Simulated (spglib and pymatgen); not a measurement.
Simulated powder pattern, Cu Kα1, λ = 1.54056 Å (kinematic, ideal powder, no thermal factors, no anomalous dispersion; the 14 strongest lines at most, above 1 %, up to 2θ = 90°):

```
2θ (°)  I/Imax (%)
------  ----------
19.93           75
23.61           54
29.31           12
31.08          100
32.43           26
39.40           27
40.50           34
41.50           13
47.41           17
48.30           27
52.75           12
53.10           18
58.56           15
79.23           12
```

### Question
Pick the candidate that matches the pattern.
A) Cs2CeO3, Cmc2₁ (No. 36), a = 11.5477 Å, b = 7.7185 Å, c = 6.4836 Å, α = β = γ = 90.00°
B) Cs2CaCl4, I4/mmm (No. 139), a = b = 5.3916 Å, c = 17.3103 Å, α = β = γ = 90.00°
C) CsGeCl3, R3m, hexagonal axes (No. 160), a = b = 7.6936 Å, c = 9.5349 Å, α = β = 90.00°, γ = 120.00°
D) Cs2CeCl6, P-3m1 (No. 164), a = b = 7.5309 Å, c = 6.0892 Å, α = β = 90.00°, γ = 120.00°

### Answer
D, Cs2CeCl6, P-3m1 (No. 164), a = b = 7.5309 Å, c = 6.0892 Å, α = β = 90.00°, γ = 120.00°

Other candidates: Cs2CeO3, DFT-relaxed, Materials Project mp-768223; CsGeCl3, DFT-relaxed, Materials Project mp-22988; Cs2CaCl4, DFT-relaxed, Materials Project mp-1025185.

Structure: Materials Project mp-1101094, relaxed with DFT. By spglib and pymatgen, symprec 0.01 Å.
